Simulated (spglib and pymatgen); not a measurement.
## YIr structure problem

```
YIr
1.0
    3.41633     0.00000     0.00000
    0.00000     3.41633     0.00000
    0.00000     0.00000     3.41633
Y Ir
1 1
Direct
  0.50000   0.50000   0.50000
  0.00000   0.00000   0.00000
```

Compute the reciprocal basis b1, b2, b3 (a_i·b_j = 2π δ_ij).

rows in 1/Å:
```
1.8392  0.0000  0.0000
0.0000  1.8392  0.0000
0.0000  0.0000  1.8392
```

Zone volume 6.221 Å⁻³.

How many irreducible k-points remain of a Γ-centred 10×10×10 mesh, with time reversal?

56 of 1000.

Coordinates from mp-30746 of the Materials Project (computed, not measured). Analysis: spglib and pymatgen, 0.01 Å.
